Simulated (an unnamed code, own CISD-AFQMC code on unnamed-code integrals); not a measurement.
H2GeS, SMILES `[SH][GeH]` (excited triplet; H–S–Ge–H torsion 94°) (charge 0, multiplicity 3). This triplet is an excited state, 1.71 eV above the relaxed singlet at the level composite: frozen-core CCSD(T) with HF/cc-pVQZ and the correlation energy extrapolated as X^-3 from cc-pVTZ and cc-pVQZ, plus CCSDT(Q) minus CCSD(T) in cc-pVDZ // PBE0-D3(BJ)/def2-TZVP (unnamed code).

Z-matrix (Å, degrees):
```
Ge
H 1 1.5594
S 1 2.2061 2 116.98
H 3 1.3464 1 97.57 2 -94.22
```
Charge 0, spin multiplicity 3.

Frozen-core energies in cc-pVDZ from the unnamed code at a geometry from PBE0-D3(BJ)/def2-TZVP; the HF reference has <S^2> = 2.01 and the T1 diagnostic is 0.015.

```csv
level,energy (Ha)
HF,-2473.99619
MP2,-2474.20987
CCSD,-2474.24138
CCSD(T),-2474.24899
```

Task: Estimate the energies of CCSDT, phaseless AFQMC, CISD trial (own CISD-AFQMC code on the unnamed code integrals; ±0.23 mHa) and CCSDT(Q), and give each level's difference from CCSDT(Q).

Result: 
```tsv
level	energy (Ha)	difference from CCSDT(Q) (mHa)
MP2	-2474.20987	40.57
CCSD	-2474.24138	9.06
CCSD(T)	-2474.24899	1.45
CCSDT	-2474.24994	0.50
phaseless AFQMC, CISD trial (own CISD-AFQMC code on the unnamed code integrals; ±0.23 mHa)	-2474.25027	0.17
CCSDT(Q)	-2474.25044	0.00
```
